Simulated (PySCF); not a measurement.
Gas-phase reaction: 2 SnH2Cl2 + 2 SnCl3 + Cl2 → 4 SnHCl3

Computed with PySCF and rigid-rotor harmonic-oscillator thermochemistry at 1 bar. † marks an energy on the PBE0/def2-TZVP geometry and frequencies; other levels use their own. MP2 freezes the core. Open shells (unrestricted): SnCl3 (multiplicity 2); the rest are closed-shell singlets. Sn: scalar-relativistic def2 core potential, no spin-orbit coupling. SnH2Cl2, SnCl3, SnHCl3: computed as isolated molecules; such fragments, hydroxides, amides, oligomers or adducts are transient or little studied in the gas. MP2 isn't extrapolated to the basis-set limit; its ΔH°(298 K) is -518.7 kJ in def2-SVP and -509.3 kJ in def2-TZVPP. The harmonic model lacks anharmonicity and excited electronic states, which grow with temperature; levels with a mode under 35 cm⁻¹ are left out. Soft modes under 120 cm⁻¹ make the harmonic entropy rough for SnH2Cl2, SnCl3, SnHCl3.

| level | ΔE electronic, kJ | ΔH°(298 K), kJ | ΔS°(298 K), J/K | ΔG°(1600 K), kJ |
|---|---|---|---|---|
| MP2/def2-SVP† | -523 | -519 | -172 | -259 |
| MP2/def2-TZVPP† | -514 | -509 | -172 | -250 |
| PBE/def2-SVP | -422 | -418 | -174 | -155 |
| PBE0/def2-SVP† | -460 | -456 | -172 | -196 |
| r2SCAN/def2-TZVP† | -451 | -447 | -172 | -187 |
| ωB97X-V/def2-TZVP† | -491 | -487 | -172 | -227 |
ΔH° is lowest at MP2/def2-SVP† and highest at PBE/def2-SVP. No reference value is set beside these.
